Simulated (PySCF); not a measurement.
ClO3Re (SMILES [O]=[Re](=[O])(=[O])[Cl]), singlet, at a GFN2-xTB geometry (such geometries of metal compounds can be far from the true shape) (core potentials on Re). Base run: PySCF with PBE0/def2-SVP.

The PySCF input:
```python
from pyscf import gto, scf, dft

mol = gto.Mole()
mol.atom = '''
    Re    0.168127   -0.013475   -0.119101
    O     1.159726    1.265713    0.262769
    O     0.904925   -1.467002    0.212262
    O    -0.329928    0.062255   -1.703911
    Cl   -1.558074    0.124877    1.103743
'''
mol.basis = 'def2-svp'
mol.ecp = {'Re': 'def2-svp'}
mol.charge = 0
mol.spin = 0
mol.verbose = 4
mol.build()

mf = dft.RKS(mol)
mf.xc = 'pbe0'
mf.kernel()
mo_i, mo_e, stable_i, stable_e = mf.stability(internal=True, external=True, return_status=True, nroots=6, tol=1e-6)
print('internally stable:', stable_i, ' externally stable:', stable_e)
if not stable_e:
    umf = mf.to_uhf() if not hasattr(mf, 'xc') else mf.to_uks()
    umf.scf_summary = {}
    umf.kernel(umf.make_rdm1(mo_e, umf.mo_occ))
```

The bond that is stretched is that between atoms 2 and 1. A test that says stable can miss a lower solution.

Each row names what was changed in the base input (with any setting that the change needs).

```csv
change,ΔE vs base (eV),<S^2>,E after following the instability (Eh),<S^2> there,HOMO-LUMO gap (eV),stability test says,outcome
base,0.00,0.000,-,-,7.19,stable,converged
bond × 1.25,2.18,0.000,-763.47951,0.00,4.31,external instability,converged
bond × 1.5,5.40,0.000,-763.36109,0.00,2.79,external instability,converged
bond × 1.8,7.72,0.000,-763.31664,1.00,2.36,external instability,converged
bond × 2.2,-,-,-,-,-,-,not converged
bond × 3.0,-,-,-,-,-,-,cut at the time limit
```

Where a bond breaks into two radicals, a solution with restricted orbitals usually stops being the lowest and lies too high; an unrestricted one lies lower at the price of spin contamination, which <S^2> shows.
